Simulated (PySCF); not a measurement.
Gas-phase reaction: 3 BH + 2 N + NH3 ⇌ 3 HBNH

Method: PySCF energies plus ideal-gas RRHO corrections (1 bar). † marks an energy on the PBE0/def2-TZVP geometry and frequencies; other levels use their own. CCSD(T) freezes the core. Open shells (unrestricted): N (multiplicity 4); the rest are closed-shell singlets. B3LYP is the form with VWN-RPA correlation. HBNH: computed as isolated molecules; such fragments, hydroxides, amides, oligomers or adducts are transient or little studied in the gas. CCSD(T) isn't extrapolated to the basis-set limit.

BLYP/def2-TZVP† gives ΔH°(298 K) = -2188 kJ.

### Question
What do PBE0/def2-TZVP, B3LYP/def2-TZVP†, CCSD(T)/def2-SVP† give?

### Answer
PBE0/def2-TZVP: -2155 kJ; B3LYP/def2-TZVP†: -2145 kJ; CCSD(T)/def2-SVP†: -1981 kJ. For scale, ΔH°(298 K) is -2188 kJ at this level, -2123 kJ at ωB97M-V/def2-TZVP†, and runs from -3073 to -1428 kJ over the 20 levels computed.
